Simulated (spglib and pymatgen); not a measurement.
# DyGa$_{4}$Ni in Cmcm

Space group Cmcm (No. 63); a = 4.125 Å, b = 15.273 Å, c = 6.579 Å, α = β = γ = 90.00°

```csv
atom,site,symmetry,x,y,z
Dy,4c,m2m,0.0000,0.6183,0.2500
Ga,4a,2/m..,0.0000,0.0000,0.0000
Ga,4c,m2m,0.0000,0.4277,0.2500
Ga,8f,m..,0.0000,0.1864,0.5510
Ni,4c,m2m,0.0000,0.2754,0.2500
```

Problem. Generate every atomic position in the conventional cell.

Solution. 24 atoms, in fractional coordinates:

```
atom       x       y       z
----  ------  ------  ------
Dy    0.0000  0.3817  0.7500
Dy    0.0000  0.6183  0.2500
Dy    0.5000  0.1183  0.2500
Dy    0.5000  0.8817  0.7500
Ga    0.0000  0.0000  0.0000
Ga    0.0000  0.0000  0.5000
Ga    0.5000  0.5000  0.0000
Ga    0.5000  0.5000  0.5000
Ga    0.0000  0.4277  0.2500
Ga    0.0000  0.5723  0.7500
Ga    0.5000  0.0723  0.7500
Ga    0.5000  0.9277  0.2500
Ga    0.0000  0.1864  0.5510
Ga    0.0000  0.1864  0.9490
Ga    0.0000  0.8136  0.0510
Ga    0.0000  0.8136  0.4490
Ga    0.5000  0.3136  0.0510
Ga    0.5000  0.3136  0.4490
Ga    0.5000  0.6864  0.5510
Ga    0.5000  0.6864  0.9490
Ni    0.0000  0.2754  0.2500
Ni    0.0000  0.7246  0.7500
Ni    0.5000  0.2246  0.7500
Ni    0.5000  0.7754  0.2500
```

Structure: Materials Project mp-1101844, relaxed with DFT. (spglib and pymatgen; tolerance 0.01 Å.)
